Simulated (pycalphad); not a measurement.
Computed with pycalphad from the COST 507 light-alloy database (1999), at 1 atm. The data set is of 1999 and partly superseded. Phase fractions are per mole of atoms.

**Question.** Give the equilibrium state of Fe-0.3005Al (wt.%) at 957 °C.

**Answer.** 
```
T = 1230.00 K, P = 101325 Pa, N = 1 mol of atoms
G = -59778 J/mol, H = 35430 J/mol, S = 77.40 J/(mol K)  (SER reference)
chemical potentials (J/mol): Fe -59004, Al -183811
phase             fraction      x(Fe)      x(Al)
FCC_A1              0.9326     0.9940     0.0060
BCC_A2              0.0674     0.9911     0.0089
```

FCC_A1 is fcc; BCC_A2 is bcc.
